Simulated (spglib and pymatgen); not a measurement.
Space group P-62m (No. 189); a = 9.2478 Å, b = 9.2478 Å, c = 5.2445 Å, α = 90.00°, β = 90.00°, γ = 120.00°

```csv
atom,site,symmetry,x,y,z
Ba,1b,-62m,0.0000,0.0000,0.5000
Ba,2c,-6..,0.3333,0.6667,0.0000
I,3g,m2m,0.4069,0.4069,0.5000
I,3f,m2m,0.0000,0.2572,0.0000
```

**Question.** Describe the stacking of atomic layers parallel to (001) and the surface mesh of an ideal cut.

**Answer.** Surface mesh 9.248 Å × 9.248 Å, angle 120.0°, area 74.06 Å². The stacking repeats (up to a lateral shift) every 5.244 Å. Layers (atoms within 0.1 Å grouped), per mesh:

```json
[
 {"layer": "1", "height (Å)": "0.00", "atoms": "Ba2 I3", "formal charge": "+1", "gap to next (Å)": "2.62"},
 {"layer": "2", "height (Å)": "2.62", "atoms": "Ba I3", "formal charge": "-1", "gap to next (Å)": "2.62"}
]
```

With formal charges Ba +2, I -1: every repeat unit of whole layers carries a dipole, Tasker type III (polar); the ideal cut needs charge compensation.

The structure is the DFT-relaxed one (GGA, GGA+U or r2SCAN) of Materials Project entry mp-568536. By spglib and pymatgen, symprec 0.01 Å.
